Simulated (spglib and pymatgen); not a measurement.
Simulated powder pattern, Cu Kα1, λ = 1.54056 Å (kinematic, ideal powder, no thermal factors, no anomalous dispersion; the 14 strongest lines at most, above 1 %, up to 2θ = 90°):

```
2θ (°)  I/Imax (%)
------  ----------
14.11           21
25.73           76
26.52          100
28.43           24
30.40           67
30.98           55
32.74           35
33.24           34
34.07           18
42.94           18
47.15           22
48.11           18
50.56           26
51.59           52
```

### Question
To which candidate does the pattern belong?
A. HfO2, Pbca (No. 61), a = 5.0377 Å, b = 9.9722 Å, c = 5.2024 Å, α = β = γ = 90.00°
B. V2O3, Ia-3 (No. 206), a = b = c = 9.5741 Å, α = β = γ = 90.00°
C. Pb3O4, Pbam (No. 55), a = 8.5890 Å, b = 9.1855 Å, c = 6.6501 Å, α = β = γ = 90.00°
D. TiO2, Pbca (No. 61), a = 5.1491 Å, b = 9.1942 Å, c = 5.4591 Å, α = β = γ = 90.00°

### Answer
C, Pb3O4, Pbam (No. 55), a = 8.5890 Å, b = 9.1855 Å, c = 6.6501 Å, α = β = γ = 90.00°

Other candidates: TiO2, DFT-relaxed, Materials Project mp-1840; HfO2, DFT-relaxed, Materials Project mp-1858; V2O3, DFT-relaxed, Materials Project mp-21579.

Structure: Materials Project mp-21452, relaxed with DFT. By spglib and pymatgen, symprec 0.01 Å.
